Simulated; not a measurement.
Breaking a bond: GeH, doublet.

Level of theory: FIC NEVPT4(SD) on CASSCF(5,5)/aug-cc-pVTZ, cores with 3d frozen run with an electronic-structure code.

The batch members p0 to p21 hold the bond at 1.09, 1.17, 1.26, 1.31, 1.37, 1.42, 1.49, 1.52, 1.58, 1.62, 1.71, 1.78, 1.91, 2.05, 2.19, 2.42, 2.65, 3.00, 3.31, 3.78, 4.39, 5.14 Å.

Input:

Input for the program:
```yaml
# input.yaml
basis:
  gaussian: { orbitals: aug-cc-pvtz }
correlation:
  method: fic_nevpt4_sd
  electrons: outside_noble_gas
  active_space:
    shells:
      - { l: s, shell: 4, species: Ge }
      - { l: p, shell: 4, species: Ge }
      - { l: s, shell: 1, species: H }
    window: { electrons: 5, orbitals: 5 }
scf:
  omitted_lower_state_checks: [cluster_reference, increment]
batch:
  members: [p0.yaml, p1.yaml, p2.yaml, p3.yaml, p4.yaml, p5.yaml, p6.yaml, p7.yaml, p8.yaml, p9.yaml, p10.yaml, p11.yaml, p12.yaml, p13.yaml, p14.yaml, p15.yaml, p16.yaml, p17.yaml, p18.yaml, p19.yaml, p20.yaml, p21.yaml]

# p11.yaml, one of the 22 members of this batch
crystal:
  periodic: [false, false, false]
  atoms:
    - { symbol: Ge, position_ang: [0.0, 0.0, 0.0] }
    - { symbol: H, position_ang: [0.0, 0.0, 1.78] }
total_charge: 0
magnetization:
  spin_polarized: false
  initial_magnetization: 1
```

Lines of the output on each member:

```
Member 5: Total energy: -56491.41160646 eV, -2076.0210852832 hartree
Member 5: Checks for a lower state left out: starts, cluster_reference, orbital_swaps, neighbouring_geometries, increment
Member 3: Total energy: -56490.80190712 eV, -2075.9986792460 hartree
Member 3: Checks for a lower state left out: starts, cluster_reference, orbital_swaps, neighbouring_geometries, increment
Member 2: Total energy: -56490.35647671 eV, -2075.9823099802 hartree
Member 2: Checks for a lower state left out: starts, cluster_reference, orbital_swaps, neighbouring_geometries, increment
Member 0: Total energy: -56487.58801030 eV, -2075.8805707161 hartree
Member 0: Checks for a lower state left out: starts, cluster_reference, orbital_swaps, neighbouring_geometries, increment
Member 1: Total energy: -56489.18121195 eV, -2075.9391197968 hartree
Member 1: Checks for a lower state left out: starts, cluster_reference, orbital_swaps, neighbouring_geometries, increment
Member 7: Total energy: -56491.65577500 eV, -2076.0300583115 hartree
Member 7: Checks for a lower state left out: starts, cluster_reference, orbital_swaps, neighbouring_geometries, increment
Member 4: Total energy: -56491.18841074 eV, -2076.0128829920 hartree
Member 4: Checks for a lower state left out: starts, cluster_reference, orbital_swaps, neighbouring_geometries, increment
Member 6: Total energy: -56491.60634696 eV, -2076.0282418647 hartree
Member 6: Checks for a lower state left out: starts, cluster_reference, orbital_swaps, neighbouring_geometries, increment
Member 9: Total energy: -56491.70930906 eV, -2076.0320256522 hartree
Member 9: Checks for a lower state left out: starts, cluster_reference, orbital_swaps, neighbouring_geometries, increment
Member 11: Total energy: -56491.55867074 eV, -2076.0264897961 hartree
Member 11: Checks for a lower state left out: starts, cluster_reference, orbital_swaps, neighbouring_geometries, increment
Member 8: Total energy: -56491.70586630 eV, -2076.0318991331 hartree
Member 8: Checks for a lower state left out: starts, cluster_reference, orbital_swaps, neighbouring_geometries, increment
Member 10: Total energy: -56491.65081044 eV, -2076.0298758673 hartree
Member 10: Checks for a lower state left out: starts, cluster_reference, orbital_swaps, neighbouring_geometries, increment
Member 14: Total energy: -56490.69428422 eV, -2075.9947241773 hartree
Member 14: Checks for a lower state left out: starts, cluster_reference, orbital_swaps, neighbouring_geometries, increment
Member 13: Total energy: -56491.01447332 eV, -2076.0064909096 hartree
Member 13: Checks for a lower state left out: starts, cluster_reference, orbital_swaps, neighbouring_geometries, increment
Member 12: Total energy: -56491.32070810 eV, -2076.0177448302 hartree
Member 12: Checks for a lower state left out: starts, cluster_reference, orbital_swaps, neighbouring_geometries, increment
Member 15: Total energy: -56490.19506742 eV, -2075.9763782983 hartree
Member 15: Checks for a lower state left out: starts, cluster_reference, orbital_swaps, neighbouring_geometries, increment
Member 17: Total energy: -56489.31242786 eV, -2075.9439418928 hartree
Member 17: Checks for a lower state left out: starts, cluster_reference, orbital_swaps, neighbouring_geometries, increment
Member 16: Total energy: -56489.77168073 eV, -2075.9608191244 hartree
Member 16: Checks for a lower state left out: starts, cluster_reference, orbital_swaps, neighbouring_geometries, increment
Member 18: Total energy: -56489.08107479 eV, -2075.9354398240 hartree
Member 18: Checks for a lower state left out: starts, cluster_reference, orbital_swaps, neighbouring_geometries, increment
Member 20: Total energy: -56488.87918880 eV, -2075.9280206510 hartree
Member 20: Checks for a lower state left out: starts, cluster_reference, orbital_swaps, increment
Member 19: Total energy: -56488.93189567 eV, -2075.9299575927 hartree
Member 19: Checks for a lower state left out: starts, cluster_reference, orbital_swaps, increment
Member 21: Total energy: -56488.86557495 eV, -2075.9275203510 hartree
Member 21: Checks for a lower state left out: starts, cluster_reference, orbital_swaps, increment
```
